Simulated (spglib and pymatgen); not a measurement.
**Rb(Nb3Se4)2: a form to analyse**

The cell below is in an arbitrary setting: basis, origin, orientation and order of atoms are not standard.

```cif
data_Nb6RbSe8
_chemical_formula_sum 'Nb6 Rb1 Se8'
_space_group_name_H-M_alt 'P 1'
_space_group_IT_number 1
_cell_length_a 17.74204
_cell_length_b 18.08717
_cell_length_c 10.24337
_cell_angle_alpha 31.843
_cell_angle_beta 30.000
_cell_angle_gamma 11.211
loop_
_space_group_symop_operation_xyz
  'x, y, z'
loop_
_atom_site_label
_atom_site_type_symbol
_atom_site_fract_x
_atom_site_fract_y
_atom_site_fract_z
_atom_site_occupancy
Nb1 Nb 0.54537 0.59498 0.76627 1
Nb2 Nb 0.43159 0.09244 0.48648 1
Nb3 Nb 0.15180 0.09244 0.17481 1
Nb4 Nb 0.41662 0.59498 0.61523 1
Nb5 Nb 0.02305 0.09244 0.02377 1
Nb6 Nb 0.13683 0.59498 0.30356 1
Rb1 Rb 0.78421 0.84371 0.89502 1
Se1 Se 0.87486 0.09669 0.49066 1
Se2 Se 0.09792 0.59073 0.11719 1
Se3 Se 0.32009 0.59073 0.26849 1
Se4 Se 0.69356 0.59073 0.29938 1
Se5 Se 0.47050 0.09669 0.67285 1
Se6 Se 0.24833 0.09669 0.52155 1
Se7 Se 0.86651 0.09475 0.89502 1
Se8 Se 0.70192 0.59267 0.89502 1
```

Task: Find the space group, the conventional cell and the occupied Wyckoff positions.

Result: Trigonal, point group -3, Pearson symbol hP15; the primitive cell holds 15 atoms. Sites, in one of the equivalent choices of origin:

Space group P-3 (No. 147); a = b = 10.2434 Å, c = 3.5165 Å, α = β = 90.00°, γ = 120.00°

```csv
atom,site,symmetry,x,y,z
Rb,1a,-3..,0.0000,0.0000,0.0000
Nb,6g,1,0.4876,0.1039,0.2487
Se,6g,1,0.3436,0.2829,0.2530
Se,2d,3..,0.3333,0.6667,0.2510
```

Structure: Materials Project mp-1219672, relaxed with DFT. (spglib and pymatgen; tolerance 0.01 Å.)
